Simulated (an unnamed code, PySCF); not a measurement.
CH4GeO2, SMILES O=[CH][GeH2][OH]. Atoms are numbered in the order given.

```xyz
8

O      2.3967     0.2526    -0.2828
C      1.4571    -0.4570    -0.0265
Ge    -0.3995     0.3107     0.1319
O     -1.6013    -1.0078     0.3118
H      1.5921    -1.5638     0.1431
H     -0.5038     1.1258     1.4311
H     -0.6900     1.1727    -1.1176
H     -1.8528    -1.4139    -0.5277
```

Geometry: B3LYP-D3(BJ)/def2-SVP. The structure was generated by enumeration, and PubChem lists no compound with its InChIKey, so it may never have been made. Other conformers were not sampled.

Two levels are set side by side: PBE-D3(BJ)/def2-SVP (unnamed code) and B3LYP-D3(BJ)/def2-SVP (unnamed code). Each level has its own optimised geometry; the coordinates shown are those of the second. Frequencies come from the Hessian of PySCF at each geometry. Differences are taken from unrounded values.

```
quantity                            B3LYP-D3(BJ)
----------------------------------  ------------
mean bond length (Å)                       1.456
bond O1–C2 (Å)                             1.205
bond C2–Ge3 (Å)                            2.015
bond Ge3–O4 (Å)                            1.793
bond C2–H5 (Å)                             1.128
bond Ge3–H6 (Å)                            1.537
bond Ge3–H7 (Å)                            1.545
bond O4–H8 (Å)                             0.966
highest harmonic wavenumber (cm⁻¹)          3847
mean harmonic wavenumber (cm⁻¹)             1139
zero-point energy (kcal/mol)               29.31
```

### Question
What does PBE-D3(BJ) give, and how far is it from B3LYP-D3(BJ)? (The exact figures need the calculation; the answer reports its results.)

### Answer

```tsv
quantity	PBE-D3(BJ)	PBE-D3(BJ) minus B3LYP-D3(BJ)
mean bond length (Å)	1.466	0.011
bond O1–C2 (Å)	1.213	0.008
bond C2–Ge3 (Å)	2.026	0.011
bond Ge3–O4 (Å)	1.807	0.014
bond C2–H5 (Å)	1.138	0.010
bond Ge3–H6 (Å)	1.548	0.011
bond Ge3–H7 (Å)	1.557	0.012
bond O4–H8 (Å)	0.975	0.009
highest harmonic wavenumber (cm⁻¹)	3735	-111
mean harmonic wavenumber (cm⁻¹)	1104	-35
zero-point energy (kcal/mol)	28.41	-0.90
```

Exact exchange shortens and stiffens bonds; PBE has none. Differences between two approximate levels are no errors against the true value.
